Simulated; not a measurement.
A user runs the unnamed code on a sheet of GeF₂ (3 atoms in the cell) and asks whether the run is sound. The aim is a self-consistent single point with DFT, PBE, plane waves, default PAW files.

Cell that was meant: a = 2.9937 Å, b = 2.9937 Å, c = 16.4325 Å, α = 90.00°, β = 90.00°, γ = 120.00°.

Part of the input:

Input for the unnamed code:
```yaml
    - { symbol: F, position_ang: [-0.00000216, 1.72839620, 9.43254375] }
    - { symbol: F, position_ang: [1.49683516, 0.86419680, 7.00000125] }
basis:
  ecutwfc: 105.0
kpoints:
  mp_grid:
    grid: [10, 10, 1]
[...]
scf:
  occupations:
    method: cold
    width: 0.05
output:
  forces: true
  eigenvalues: true
```

The program printed (abridged):

```
   [... lines left out ...]
Symmetry: 12 space group operations
Space group: P-3m1 (ITA 164), of the structure as read, at distance tolerance 5.0e-5 Å
k-points: 14 of 100
Initial density: superposition of atomic densities (neutral atoms: chi_scale 0, normalization atom), corrected by the library's trained network
Initial wavefunctions: pseudopotential atomic-orbital guess
Eigensolver: davidson
Functional: x = pbe(κ = 0.804, μ = 0.2195149727645171), c = pbe(β = 0.06672455060314922)
SCF iter   1: F=—  HF=-5680.508416 eV  |F-HF|=—  |Δ(HF+E_count)|=         —  Δρ=5.68e-1  dr2=2.26e2  ethr=1.77e-3  ⟨swp⟩=8.0  Hψ=1545  notcnv=0
all-band conjugate gradients solve this SCF's bands
preconditioner: auto → LDOS
SCF iter   2: F=—  HF=-5522.855176 eV  |F-HF|=—  |Δ(HF+E_count)|=    1.58e2  S|Δr|=    0.00e0  Δρ=1.45e-1  dr2=2.54e1  ethr=1.77e-3  ⟨swp⟩=4.1  Hψ=1349  notcnv=0  defer=4
   [... lines left out ...]
SCF iter   8: F=—  HF=-5510.901959 eV  |F-HF|=—  |Δ(HF+E_count)|=   3.72e-3  S|Δr|=    0.00e0  Δρ=7.09e-5  dr2=7.17e-6  ethr=1.84e-8  ⟨swp⟩=3.1  Hψ=555  notcnv=0
SCF iter   9: F=—  HF=-5510.901958 eV  |F-HF|=—  |Δ(HF+E_count)|=   6.04e-7  S|Δr|=    0.00e0  Δρ=3.92e-5  dr2=2.22e-6  ethr=1.84e-8  ⟨swp⟩=1.0  Hψ=252  notcnv=0
SCF iter  10: F=-5510.901958 eV  HF=-5510.901958 eV  |F-HF|=3.02e-8  |Δ(HF+E_count)|=   1.89e-7  S|Δr|=    0.00e0  Δρ=4.79e-6  dr2=4.13e-8  ethr=3.57e-10  ⟨swp⟩=9.1  Hψ=1684  notcnv=0
SCF 1 converged in 10 iterations: F = -5510.901958 eV  dr2 = 4.13e-8
Stability not checked (fill_not_monotonic)
Free energy (F): -5510.901958 eV
Internal energy: -5510.901644 eV  (E = F + TS)
E sigma→0 (E₀):  -5510.901853 eV
Entropy (-TS):   -0.000314 eV (-0.105 meV/atom)
Fermi energy:    -7.562610 eV
--- Forces (eV/Å), atoms counted from 1 ---
  atom   1  Ge     0.00000000     0.00000000     0.00000000
  atom   2  F      0.00000000     0.00000000    -0.96768406
  atom   3  F      0.00000000    -0.00000000     0.96768406
--- Stress (GPa, compression-positive) ---
       31.077801      -0.000000       0.000000
       -0.000000      31.077801      -0.000000
        0.000000      -0.000000      -5.171600
  P = ⅓ Tr σ = 18.9947 GPa (189.947 kbar)
  The stress holds the Pulay correction. Without it, at fixed plane waves, as pw.x and ABINIT print it: P = -1006.4972 GPa
```

Problem. Can these results be used? Check the input.

Solution. The run is not sound. The fault is a basis or grid far too coarse for these potentials. Far below the cutoff that the potentials were made for, the basis cannot represent the orbitals near the nuclei, and energies, forces and above all the stress go wrong. To fix it, restore the cutoff that the potentials need and check convergence. The run converged in 10 iterations without an error; against the sound input the free energy goes up by 133 eV/atom, the largest force goes from 1.964 to 0.968 eV/Å and no clean gap remains on the mesh (levels overlap or are partly filled), against 2.45 eV before.

An input that runs soundly differs in these lines (not the only fix; some lines may just follow from the change or write a value another way):
```diff
-  ecutwfc: 105.0
+  ecutwfc: 30.9 Ry
-    width: 0.05
+    width: 0.0037 Ry
```

With that input, the run converged in 7 iterations: free energy E − TS (on the zero of these files) -5910.4437 eV; top of the valence band (on the code's own zero) -2.21 eV; gap on the k-point mesh 2.45 eV; pressure averaged over the cell with its vacuum 9.33 GPa; largest force (vector length) 1.964 eV/Å (DFT, PBE, plane waves, default PAW files).

On the sound input: the starting cell was generated: these elements placed on a structure prototype, without a prior relaxation; it need not be a known phase or ordering of this composition. Its lattice was rescaled in the plane by a random factor within 2.5 % of one. Forces in this geometry exceed 1 eV/Å.
